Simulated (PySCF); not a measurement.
Gas-phase reaction: 3 GeH3Cl ⇌ GeHCl3 + Ge2H6 + 2 H

Energies from PySCF, thermal terms from the rigid-rotor harmonic-oscillator model, ideal gas at 1 bar. † marks an energy on the PBE0/def2-TZVP geometry and frequencies; other levels use their own. MP2 freezes the core. 6-31G* has spherical d functions here. Open shells (unrestricted): H (multiplicity 2); the rest are closed-shell singlets. B3LYP is the form with VWN-RPA correlation. Ge: all electrons, no relativistic terms. MP2 isn't extrapolated to the basis-set limit; its ΔH°(298 K) is 368.6 kJ in def2-SVP and 382.2 kJ in def2-TZVPP. The harmonic model lacks anharmonicity and excited electronic states, which grow with temperature; levels with a mode under 35 cm⁻¹ are left out. Internal rotation in Ge2H6 is treated as a harmonic vibration of one conformer, which makes the entropy rough.

```json
[
 {"level": "B3LYP/6-31G*", "ΔE electronic, kJ": "452", "ΔH°(298 K), kJ": "424", "ΔS°(298 K), J/K": "68", "ΔG°(2500 K), kJ": "164"},
 {"level": "B3LYP/def2-TZVP†", "ΔE electronic, kJ": "456", "ΔH°(298 K), kJ": "427", "ΔS°(298 K), J/K": "67", "ΔG°(2500 K), kJ": "169"},
 {"level": "BLYP/def2-TZVP†", "ΔE electronic, kJ": "448", "ΔH°(298 K), kJ": "419", "ΔS°(298 K), J/K": "67", "ΔG°(2500 K), kJ": "161"},
 {"level": "HF/def2-TZVP†", "ΔE electronic, kJ": "375", "ΔH°(298 K), kJ": "346", "ΔS°(298 K), J/K": "67", "ΔG°(2500 K), kJ": "88"},
 {"level": "M06-2X/def2-TZVP†", "ΔE electronic, kJ": "440", "ΔH°(298 K), kJ": "411", "ΔS°(298 K), J/K": "67", "ΔG°(2500 K), kJ": "153"},
 {"level": "MP2/def2-SVP†", "ΔE electronic, kJ": "397", "ΔH°(298 K), kJ": "369", "ΔS°(298 K), J/K": "67", "ΔG°(2500 K), kJ": "111"},
 {"level": "PBE/def2-TZVP†", "ΔE electronic, kJ": "417", "ΔH°(298 K), kJ": "388", "ΔS°(298 K), J/K": "67", "ΔG°(2500 K), kJ": "130"},
 {"level": "PBE0/def2-QZVP†", "ΔE electronic, kJ": "426", "ΔH°(298 K), kJ": "397", "ΔS°(298 K), J/K": "67", "ΔG°(2500 K), kJ": "140"},
 {"level": "PBE0/def2-TZVP", "ΔE electronic, kJ": "423", "ΔH°(298 K), kJ": "394", "ΔS°(298 K), J/K": "67", "ΔG°(2500 K), kJ": "136"},
 {"level": "LDA/def2-TZVP†", "ΔE electronic, kJ": "445", "ΔH°(298 K), kJ": "417", "ΔS°(298 K), J/K": "67", "ΔG°(2500 K), kJ": "159"},
 {"level": "ωB97X-V/def2-TZVP†", "ΔE electronic, kJ": "440", "ΔH°(298 K), kJ": "411", "ΔS°(298 K), J/K": "67", "ΔG°(2500 K), kJ": "153"}
]
```
ΔH° is lowest at HF/def2-TZVP† and highest at B3LYP/def2-TZVP†. No reference value is set beside these.
